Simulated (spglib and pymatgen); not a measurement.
```cif
data_Pd4Yb2
_chemical_formula_sum 'Yb2 Pd4'
_space_group_name_H-M_alt 'I4/mmm'
_space_group_IT_number 139
_space_group_name_Hall '-I 4 2'
_cell_length_a 3.85327
_cell_length_b 3.85327
_cell_length_c 8.68456
_cell_angle_alpha 90.000
_cell_angle_beta 90.000
_cell_angle_gamma 90.000
loop_
_atom_site_label
_atom_site_type_symbol
_atom_site_symmetry_multiplicity
_atom_site_Wyckoff_symbol
_atom_site_fract_x
_atom_site_fract_y
_atom_site_fract_z
_atom_site_occupancy
Yb1 Yb 2 a 0.00000 0.00000 0.00000 1
Pd1 Pd 4 d 0.00000 0.50000 0.25000 1
```

Task: Describe the stacking of atomic layers parallel to (001) and the surface mesh of an ideal cut.

Result: Surface mesh 3.853 Å × 3.853 Å, angle 90.0°, area 14.85 Å². The stacking repeats (up to a lateral shift) every 4.342 Å. Layers (atoms within 0.1 Å grouped), per mesh:

```json
[
 {"layer": "1", "height (Å)": "0.00", "atoms": "Yb", "gap to next (Å)": "2.17"},
 {"layer": "2", "height (Å)": "2.17", "atoms": "Pd2", "gap to next (Å)": "2.17"}
]
```

Coordinates from mp-1063517 of the Materials Project (computed, not measured). By spglib and pymatgen, symprec 0.01 Å.
